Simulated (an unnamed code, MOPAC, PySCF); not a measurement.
System: SiF (charge +1, singlet). SMILES of the parent species: F[Si]
Geometry: optimised at B3LYP-D3(BJ)/def2-TZVP (unnamed code).

Unscaled harmonic wavenumbers (cm⁻¹) in rising order, each level at the stationary point that it reaches from this structure (no distance between atoms moves by over 0.3 Å); the order of modes can differ between levels, and a negative number is imaginary. B3LYP-D3(BJ)/def2-TZVP (PySCF, at the structure above): 1021.

AM1 (MOPAC): 1271. Zero-point energy 1.8 against 1.5 kcal/mol; where all levels lie over 400 cm⁻¹, the wavenumbers are on average 1.246 times those of B3LYP-D3(BJ)/def2-TZVP.

PM3 (MOPAC): 948. Zero-point energy 1.4 against 1.5 kcal/mol; where all levels lie over 400 cm⁻¹, the wavenumbers are on average 0.929 times those of B3LYP-D3(BJ)/def2-TZVP.

HF/3-21G (unnamed code): 1076. Zero-point energy 1.5 against 1.5 kcal/mol; where all levels lie over 400 cm⁻¹, the wavenumbers are on average 1.054 times those of B3LYP-D3(BJ)/def2-TZVP.

B3LYP/6-31G* (unnamed code): 1026. Zero-point energy 1.5 against 1.5 kcal/mol; where all levels lie over 400 cm⁻¹, the wavenumbers are on average 1.005 times those of B3LYP-D3(BJ)/def2-TZVP.
